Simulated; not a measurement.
This concerns the formation energy of the neutral Mg_B in BN (zinc blende, F-43m). Reaction: Mg (hcp) + 63 BN (zinc blende) + 1/2 N2 (gas) → cell A.

Cell A: a supercell of 128 sites of BN (zinc blende, F-43m) with Mg on a B site (4 N at 1.83 Å); partly filled levels (a metallic host or states in the gap) with PBE; an odd number of electrons; spin state with PBE: net moment 1.0 μB a cell, k-point mesh 3×3×3.
```
CELL_PARAMETERS angstrom
     10.25213     0.00000     0.00000
      5.12606     8.87860     0.00000
      5.12606     2.95953     8.37083
ATOMIC_POSITIONS crystal
  B  0.00019 0.00013 0.99991
  N  0.06267 0.06261 0.06239
  B  0.00023 0.00016 0.24989
  N  0.06276 0.06270 0.31226
  B  0.00024 0.00018 0.49985
  N  0.06276 0.06270 0.56241
  B  0.00023 0.00016 0.74985
  N  0.06267 0.06261 0.81245
  B  0.00023 0.25011 0.99994
  N  0.06276 0.31248 0.06247
  B  0.00009 0.25014 0.24992
  N  0.06257 0.31267 0.31245
  B  0.00009 0.25014 0.49998
  N  0.06276 0.31248 0.56241
  B  0.00023 0.25011 0.74985
  N  0.06248 0.31264 0.81250
  B  0.00024 0.50007 0.99996
  N  0.06276 0.56263 0.06247
  B  0.00009 0.50020 0.24992
  N  0.06276 0.56263 0.31226
  B  0.00024 0.50007 0.49985
  N  0.05887 0.56289 0.56267
  B  0.99920 0.50013 0.75039
  N  0.05887 0.56289 0.81568
  B  0.00023 0.75007 0.99994
  N  0.06267 0.81267 0.06239
  B  0.00023 0.75007 0.24989
  N  0.06248 0.81272 0.31242
  B  0.99920 0.75062 0.49991
  N  0.05887 0.81591 0.56267
  B  0.99920 0.75062 0.75039
  N  0.06248 0.81272 0.81250
  B  0.25017 0.00016 0.99994
  N  0.31254 0.06270 0.06247
  B  0.25020 0.00002 0.24992
  N  0.31273 0.06250 0.31245
  B  0.25020 0.00002 0.49998
  N  0.31255 0.06270 0.56241
  B  0.25017 0.00016 0.74985
  N  0.31270 0.06242 0.81250
  B  0.25020 0.25014 0.99980
  N  0.31273 0.31267 0.06228
  B  0.25019 0.25013 0.24991
  N  0.31273 0.31267 0.31245
  B  0.25020 0.25014 0.49998
  N  0.31253 0.31247 0.56292
  B  0.25021 0.25015 0.74988
  N  0.31253 0.31247 0.81221
  B  0.25020 0.50020 0.99980
  N  0.31255 0.56263 0.06247
  B  0.25020 0.50020 0.24992
  N  0.31253 0.56314 0.31225
  B  0.24509 0.50182 0.50160
  N  0.28132 0.57308 0.57286
  B  0.24509 0.50182 0.75162
  N  0.31253 0.56314 0.81221
  B  0.25017 0.75007 0.99994
  N  0.31270 0.81272 0.06220
  B  0.25021 0.75010 0.24993
  N  0.31253 0.81243 0.31225
  B  0.24509 0.75184 0.50160
  N  0.31253 0.81243 0.56292
  B  0.25021 0.75010 0.74988
  N  0.31270 0.81272 0.81250
  B  0.50013 0.00018 0.99996
  N  0.56269 0.06270 0.06247
  B  0.50027 0.00002 0.24992
  N  0.56269 0.06270 0.31226
  B  0.50013 0.00018 0.49985
  N  0.56296 0.05881 0.56267
  B  0.50020 0.99914 0.75040
  N  0.56296 0.05881 0.81569
  B  0.50027 0.25014 0.99980
  N  0.56269 0.31248 0.06247
  B  0.50027 0.25014 0.24992
  N  0.56320 0.31247 0.31225
  B  0.50188 0.24503 0.50160
  N  0.57314 0.28125 0.57286
  B  0.50188 0.24503 0.75162
  N  0.56320 0.31247 0.81221
  B  0.50013 0.50007 0.99996
  N  0.56296 0.56289 0.05859
  B  0.50188 0.50182 0.24481
  N  0.57314 0.57309 0.28103
  Mg 0.50019 0.50012 0.49990
  N  0.57314 0.57308 0.57286
  B  0.50188 0.50182 0.75162
  N  0.56296 0.56289 0.81568
  B  0.50020 0.75062 0.99892
  N  0.56296 0.81591 0.05859
  B  0.50188 0.75184 0.24481
  N  0.56320 0.81243 0.31225
  B  0.50188 0.75184 0.50160
  N  0.56296 0.81591 0.56267
  B  0.50020 0.75062 0.75040
  N  0.56277 0.81260 0.81238
  B  0.75013 0.00016 0.99994
  N  0.81273 0.06261 0.06239
  B  0.75013 0.00016 0.24989
  N  0.81278 0.06242 0.31242
  B  0.75068 0.99914 0.49991
  N  0.81597 0.05881 0.56267
  B  0.75068 0.99914 0.75040
  N  0.81278 0.06242 0.81250
  B  0.75013 0.25011 0.99994
  N  0.81278 0.31264 0.06220
  B  0.75016 0.25015 0.24993
  N  0.81249 0.31247 0.31225
  B  0.75190 0.24503 0.50160
  N  0.81249 0.31247 0.56292
  B  0.75016 0.25015 0.74988
  N  0.81278 0.31264 0.81250
  B  0.75068 0.50013 0.99892
  N  0.81597 0.56289 0.05859
  B  0.75190 0.50182 0.24481
  N  0.81250 0.56314 0.31225
  B  0.75190 0.50182 0.50160
  N  0.81597 0.56289 0.56267
  B  0.75068 0.50013 0.75040
  N  0.81266 0.56271 0.81238
  B  0.75068 0.75062 0.99892
  N  0.81278 0.81272 0.06220
  B  0.75016 0.75010 0.24993
  N  0.81278 0.81272 0.31242
  B  0.75068 0.75062 0.49991
  N  0.81266 0.81260 0.56249
  B  0.75019 0.75013 0.74991
  N  0.81266 0.81260 0.81238
```

Reference: Mg (hcp, P6₃/mmc), 2 atoms in the cell, k-point mesh 24×24×12 on the run's own vectors. Conventional cell: a = b = 3.195 Å, c = 5.197 Å, α = β = 90.00°, γ = 120.00°.

Reference: BN (zinc blende, F-43m), 128 atoms in the cell, the relaxed perfect crystal repeated, atoms not moved again, k-point mesh 3×3×3 on the run's own vectors.

Reference: an isolated N2 molecule (singlet) in a box of 11 × 11 × 13 Å.

All numbers come from an electronic-structure code, plane waves with PAW, the program's default PAW set, cutoff 420 eV, 500 eV for r2SCAN. The structures are at rest with PBE, within the held lattices; other levels are single points on them. Neutral cells; Fermi-Dirac smearing of at most 0.10 eV in the solids, energies taken to zero width. The lattices are those relaxed with PBE, so at other levels the solids can be strained, which adds to the spread. Larger cells are relaxed from a start prepared with the learned potential CHGNet, on a coarser mesh till forces fall under 0.03 eV/Å, which some starts already meet. A dispersion term (D3(BJ), or D4 for r2SCAN) was computed beside these levels and is taken off wherever the name lacks it. The PAW files were made for PBE and serve at the other functionals too. Space groups of crystals are read within 0.01 Å. Nuclei at rest; no vibrational terms. The structures are the rest points that the relaxations reached, not proven lowest. Spin states are those reached from the starting moments, not proven ground states. No correction for cell size. Mesh and cell size may move defect energies by 0.1 eV or more. The value holds for the reservoirs listed; other chemical potentials shift it.

Q: Predict the value from PBE.

A: 4.35 eV, for Mg (hcp) + 63 BN (zinc blende) + 1/2 N2 (gas) → cell A.

Q: How does the value move with the functional?

A: 
```tsv
Level	value (eV)	less PBE
r2SCAN	3.94	-0.41
```

The levels shown span 0.41 eV, from r2SCAN (3.94) to PBE (4.35).
